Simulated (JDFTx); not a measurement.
```yaml
surface: YGe(110), Ge outermost, slab composition Y4Ge4
bulk: YGe, Cmcm, lattice of mp-9971 (not re-optimised)
slab: 8 atoms in 8 planes, 1x1, 7.3 Å between the outermost planes
in-plane cell: 3.955 × 5.774 Å, 22.83 Å²
cell_height: 23.3 Å
sampling: 6×4×1 k mesh, Fermi smearing 0.01 Ha, no spin polarisation
```

Whether this polymorph is the ambient one wasn't checked.

Level of theory: PBE, GBRV ultrasoft potentials, plane waves to 20/100 Ha; code: a modified build of JDFTx. Vacuum. The outer atoms relax from bulk positions, keeping the cell's symmetry; the lattice is not PBE's own optimum in this code, and that strain can shift the moves by a few hundredths of an ångström. Input:

```
lattice \
  7.4731109324 0.0000000000 0.0000000000 \
  0.0000000000 10.9111465706 0.0000000000 \
  0.0000000000 0.0000000000 44.0306187038
coords-type Lattice
ion Ge 0.2500000000 0.6796421300 -0.1562911160 1
ion Ge 0.7500000000 0.2458063920 -0.0144031850 0
ion Ge 0.2500000000 0.9547062050 0.0144031850 0
ion Ge 0.7500000000 0.5208704660 0.1562911160 1
ion Y 0.2500000000 0.2018176300 -0.1090070870 0
ion Y 0.7500000000 0.7236308920 -0.0616872130 0
ion Y 0.2500000000 0.4768817040 0.0616872130 0
ion Y 0.7500000000 0.9986949670 0.1090070870 0
ion-species pseudo/ge_pbe_v1.4.upf
ion-species pseudo/y_pbe_v1.4.upf
elec-cutoff 20 100
elec-ex-corr gga-PBE
coulomb-interaction Slab 001
coulomb-truncation-embed 0 0 0
kpoint-folding 6 4 1
elec-smearing Fermi 0.01
lcao-params 10
elec-n-bands 66
electronic-scf nIterations 100 energyDiffThreshold 1e-07
ionic-minimize nIterations 10 energyDiffThreshold 1e-5 knormThreshold 4e-4
dump-name vac.$VAR
dump End State Ecomponents EigStats BandEigs Forces ElecDensity IonicPositions Fillings Kpoints Dtot
```

How far do the free atoms of the upper face move along the normal, and how much energy is released?

Ge (atom 4) -0.09 Å (positive: outward). The free energy falls by 0.068 eV per cell, 24 mJ/m².
